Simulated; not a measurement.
Process, species as SMILES: [GeH3][c]1ccco1 -> [GeH3] (GeH3) + [c]1ccco1 (the C-Ge bond at the site shown breaks; other sites are not compared here)
Structures are relaxed separately at B3LYP-D3(BJ)/def2-TZVP. Unstable Hartree-Fock reference: [GeH3][c]1ccco1. Markedly spin-contaminated UHF reference, which strains HF, MP2 and, less, CCSD(T): [c]1ccco1.

Quantity: bond dissociation energy (electronic energy difference), in eV. Correlated levels leave the core frozen unless marked. Open shells are spin-unrestricted. Spin-orbit coupling is left out. Frozen are the shells of the preceding noble gas and the d and f shells that filled before the atom's block. Non-relativistic. 

```
level                            program  bond dissociation energy (eV)
------------------------  --------------  -----------------------------
BLYP-D4/def2-TZVPD       unnamed + dftd4                           4.15
revPBE-D3(BJ)/def2-TZVPD  unnamed + dftd3                           4.10
PBE0-D3(BJ)/def2-TZVPD   unnamed + dftd3                           4.24
RI-MP2/cc-pVQZ                   unnamed                           5.03
CCSD/STO-3G                      unnamed                           5.22
CCSD/6-31G*                      unnamed                           4.04
```
